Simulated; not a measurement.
Job for the program: R-wB97X-V/def2-TZVPPD on C3H8O (SMILES CC(C)O) with ghost functions, monomers drawn apart or pushed together. Files ending in .json are basis or fitting sets from the Basis Set Exchange.

Input for the program:
```yaml
crystal:
  periodic: [false, false, false]
  atoms:
    - {symbol: C, position_ang: [1.27278015, 0.70082447, 5.23213642]}
    - {symbol: C, position_ang: [0.01241133, -0.11599898, 5.48260034]}
    - {symbol: C, position_ang: [-1.25329837, 0.64241630, 5.12970642]}
    - {symbol: O, position_ang: [0.00547484, -1.31058281, 4.69008568]}
    - {symbol: H, position_ang: [1.27795587, 1.60474499, 5.84481701]}
    - {symbol: H, position_ang: [1.33342363, 0.99132765, 4.18189279]}
    - {symbol: H, position_ang: [2.16873631, 0.12627862, 5.48199810]}
    - {symbol: H, position_ang: [-0.02632941, -0.39375575, 6.54495477]}
    - {symbol: H, position_ang: [-2.13003739, 0.01619743, 5.29608298]}
    - {symbol: H, position_ang: [-1.23649175, 0.93855889, 4.07947644]}
    - {symbol: H, position_ang: [-1.34491938, 1.53992992, 5.74337794]}
    - {symbol: H, position_ang: [0.81856282, -1.79779996, 4.86133694]}
basis:
  gaussian:
    orbitals: def2-TZVPPD.json
    ghost_atoms:
      - {symbol: C, position_ang: [-0.02375127, 0.08596840, 0.25668292]}
      - {symbol: H, position_ang: [0.55077400, 0.99697045, 0.42465602]}
      - {symbol: H, position_ang: [-0.02841226, -0.51652915, 1.16365932]}
      - {symbol: H, position_ang: [-1.04657232, 0.35039658, -0.01038878]}
      - {symbol: H, position_ang: [0.42698342, -0.47678037, -0.56030286]}
hamiltonian:
  xc: {name: wB97X-V}
scf: {lower_state_search: off}
```

The head of its log:

```
WARN dft: RAYON_NUM_THREADS=1 ignored (pool sized by the plan → 1); use --threads N
Functional definition: wB97X-V
these checks for a lower state are left out or cut short: stability, starts, cluster_reference, orbital_swaps, neighbouring_geometries, increment
integrals: 0.49 GiB planned
1542 factors; their error is unknown
integrals: 0.53 GiB planned
551 factors; integrals over basis functions are off by at most 2.4e-5 eV
mean field: 2.03 GiB planned
mean field evaluation 1: about -5284.0832 eV, gradient 5.2e1 eV
mean field evaluation 2: about -5285.7613 eV, gradient 4.6e1 eV
```

Give the final energy of this run.

-194.3802 hartree.
